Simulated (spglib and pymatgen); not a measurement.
```cif
data_Cu2Ge4Zr2
_chemical_formula_sum 'Zr2 Cu2 Ge4'
_space_group_name_H-M_alt 'P4/nmm :1'
_space_group_IT_number 129
_space_group_name_Hall 'P 4ab 2ab -1ab'
_cell_length_a 3.78756
_cell_length_b 3.78756
_cell_length_c 9.18288
_cell_angle_alpha 90.000
_cell_angle_beta 90.000
_cell_angle_gamma 90.000
loop_
_space_group_symop_operation_xyz
  'x, y, z'
  '-y+1/2, x+1/2, z'
  '-x, -y, z'
  'y+1/2, -x+1/2, z'
  'x+1/2, -y+1/2, -z'
  '-y, -x, -z'
  '-x+1/2, y+1/2, -z'
  'y, x, -z'
  '-x+1/2, -y+1/2, -z'
  'y, -x, -z'
  'x+1/2, y+1/2, -z'
  '-y, x, -z'
  '-x, y, z'
  'y+1/2, x+1/2, z'
  'x, -y, z'
  '-y+1/2, -x+1/2, z'
loop_
_atom_site_label
_atom_site_type_symbol
_atom_site_symmetry_multiplicity
_atom_site_Wyckoff_symbol
_atom_site_fract_x
_atom_site_fract_y
_atom_site_fract_z
_atom_site_occupancy
Zr1 Zr 2 c 0.50000 0.00000 0.23714 1
Cu1 Cu 2 b 0.50000 0.50000 0.50000 1
Ge1 Ge 2 a 0.00000 0.00000 0.00000 1
Ge2 Ge 2 c 0.00000 0.50000 0.32957 1
```

### Question
Which lines does a powder of this crystal give with neutron radiation (λ = 1.5401 Å)?

### Answer
Simulated powder pattern, neutron, λ = 1.5401 Å (kinematic, ideal powder, no thermal factors, coherent scattering alone; the 30 strongest lines at most, above 1 %, up to 2θ = 90°):

```
2θ (°)  I/Imax (%)    hkl
------  ----------  -----
9.62           4.1  (001)
19.31          2.4  (002)
29.14          2.7  (003)
30.56           13  (102)
34.86          2.4  (111)
37.74          5.7  (103)
38.89          100  (112)
39.20           12  (004)
44.92          3.7  (113)
46.19          9.3  (104)
47.99           45  (200)
52.44           12  (114)
55.55           13  (105)
57.13          3.3  (203)
57.97          8.8  (212)
60.42          5.0  (006)
62.61          4.9  (213)
63.62           22  (204)
68.80         10.0  (214)
70.21           25  (220)
70.83           10  (116)
76.41           16  (215)
76.81          8.7  (107)
78.48          2.9  (302)
80.62           14  (206)
83.28           63  (312)
83.48           16  (224)
84.27          2.8  (008)
87.32          2.9  (313)
88.23          3.8  (304)
```

Structure: Materials Project mp-1095201, relaxed with DFT. Worked out with spglib and pymatgen to 0.01 Å.
